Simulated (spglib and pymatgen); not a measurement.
Space group P6₃/mmc (No. 194); a = b = 6.5151 Å, c = 4.5346 Å, α = β = 90.00°, γ = 120.00°

| atom | site | symmetry | x | y | z |
|---|---|---|---|---|---|
| Pr | 2d | -6m2 | 0.6667 | 0.3333 | 0.2500 |
| Ga | 6h | mm2 | 0.1391 | 0.2781 | 0.2500 |

Task: List the spots of the zero-order Laue zone for the beam along [1 -1 0].

Result: one of each Friedel pair, out to 0.93 1/Å (kinematic intensities, thin crystal, no double diffraction; above 0.5 % of the strongest):

```
hkl     g (1/Å)  d (Å)  I (%)
------  -------  -----  -----
110       0.307  3.258     10
002       0.441  2.267    100
112       0.537  1.861    3.8
1 1 -2    0.537  1.861    3.8
220       0.614  1.629     35
222       0.756  1.323     22
2 2 -2    0.756  1.323     22
004       0.882  1.134     25
330       0.921  1.086    7.6
114       0.934  1.071    1.0
1 1 -4    0.934  1.071    1.0
```

The structure is the DFT-relaxed one (GGA, GGA+U or r2SCAN) of Materials Project entry mp-862756. Worked out with spglib and pymatgen to 0.01 Å.
